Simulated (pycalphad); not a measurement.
Phase fractions of Zn-7.05Cr (at.%)

Computed with pycalphad from the COST 507 light-alloy database (1999), at 1 atm. No gas phase is included, though pure Zn would boil below 977 °C. These are 1990s assessments: newer ones move some temperatures and phases. Amounts are mole fractions of atoms. Kinetics are ignored, which matters at the lower temperatures.

```json
[
 {"T (°C)": "977", "LIQUID": "1.000", "BCC_A2": "-", "CRZN13": "-", "CRZN17": "-"},
 {"T (°C)": "937", "LIQUID": "0.992", "BCC_A2": "0.008", "CRZN13": "-", "CRZN17": "-"},
 {"T (°C)": "897", "LIQUID": "0.980", "BCC_A2": "0.020", "CRZN13": "-", "CRZN17": "-"},
 {"T (°C)": "857", "LIQUID": "0.971", "BCC_A2": "0.029", "CRZN13": "-", "CRZN17": "-"},
 {"T (°C)": "817", "LIQUID": "0.963", "BCC_A2": "0.037", "CRZN13": "-", "CRZN17": "-"},
 {"T (°C)": "777", "LIQUID": "0.957", "BCC_A2": "0.043", "CRZN13": "-", "CRZN17": "-"},
 {"T (°C)": "737", "LIQUID": "0.951", "BCC_A2": "0.049", "CRZN13": "-", "CRZN17": "-"},
 {"T (°C)": "697", "LIQUID": "0.946", "BCC_A2": "0.054", "CRZN13": "-", "CRZN17": "-"},
 {"T (°C)": "657", "LIQUID": "0.943", "BCC_A2": "0.057", "CRZN13": "-", "CRZN17": "-"},
 {"T (°C)": "617", "LIQUID": "0.939", "BCC_A2": "0.061", "CRZN13": "-", "CRZN17": "-"},
 {"T (°C)": "577", "LIQUID": "0.937", "BCC_A2": "0.063", "CRZN13": "-", "CRZN17": "-"},
 {"T (°C)": "537", "LIQUID": "0.935", "BCC_A2": "0.065", "CRZN13": "-", "CRZN17": "-"},
 {"T (°C)": "497", "LIQUID": "0.933", "BCC_A2": "0.067", "CRZN13": "-", "CRZN17": "-"},
 {"T (°C)": "457", "LIQUID": "-", "BCC_A2": "-", "CRZN13": "0.941", "CRZN17": "0.059"},
 {"T (°C)": "417", "LIQUID": "-", "BCC_A2": "-", "CRZN13": "0.941", "CRZN17": "0.059"},
 {"T (°C)": "377", "LIQUID": "-", "BCC_A2": "-", "CRZN13": "0.941", "CRZN17": "0.059"},
 {"T (°C)": "337", "LIQUID": "-", "BCC_A2": "-", "CRZN13": "0.941", "CRZN17": "0.059"},
 {"T (°C)": "297", "LIQUID": "-", "BCC_A2": "-", "CRZN13": "0.941", "CRZN17": "0.059"},
 {"T (°C)": "257", "LIQUID": "-", "BCC_A2": "-", "CRZN13": "0.941", "CRZN17": "0.059"},
 {"T (°C)": "217", "LIQUID": "-", "BCC_A2": "-", "CRZN13": "0.941", "CRZN17": "0.059"},
 {"T (°C)": "177", "LIQUID": "-", "BCC_A2": "-", "CRZN13": "0.941", "CRZN17": "0.059"},
 {"T (°C)": "137", "LIQUID": "-", "BCC_A2": "-", "CRZN13": "0.941", "CRZN17": "0.059"},
 {"T (°C)": "97", "LIQUID": "-", "BCC_A2": "-", "CRZN13": "0.941", "CRZN17": "0.059"}
]
```

Database names, with the compositions (at.%) that they take in these runs: CRZN13: Zn 93 Cr 7; CRZN17: Zn 94 Cr 6. BCC_A2 is bcc.
